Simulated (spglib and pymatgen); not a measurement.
LaTiO3 in Pm-3m

Space group Pm-3m (No. 221); a = b = c = 3.959 Å, α = β = γ = 90.00°

```json
[
 {"atom": "La", "site": "1a", "symmetry": "m-3m", "x": "0.0000", "y": "0.0000", "z": "0.0000"},
 {"atom": "Ti", "site": "1b", "symmetry": "m-3m", "x": "0.5000", "y": "0.5000", "z": "0.5000"},
 {"atom": "O", "site": "3c", "symmetry": "4/mm.m", "x": "0.0000", "y": "0.5000", "z": "0.5000"}
]
```

Question: Do the factor-group analysis of the Γ-point phonons.

Answer: Point group m-3m, 5 atoms in the primitive cell, 15 modes. Γ = 4T1u + T2u. Acoustic: T1u. IR active: 3T1u. Raman active: none. Silent: T2u. (Labels as in phonopy's character tables, standard setting.)

Question: State what symmetry allows for the dielectric, piezoelectric and elastic tensors.

Answer: 
```
Property                                                                               Result
------------------------  -------------------------------------------------------------------
Point group                                                                              m-3m
Centre of inversion                                                                       yes
Chiral (Sohncke) group                                                                     no
Spontaneous polarisation                                                            forbidden
Dielectric tensor                                       1 independent; non-zero ε11, ε22, ε33
Piezoelectric tensor                                                                 all zero
Elastic tensor            3 independent; non-zero C11, C12, C13, C22, C23, C33, C44, C55, C66
```

(Cartesian frame: a along x, b in the xy plane; Voigt indices.)

The structure is the DFT-relaxed one (GGA, GGA+U or r2SCAN) of Materials Project entry mp-8020. By spglib and pymatgen, symprec 0.01 Å.
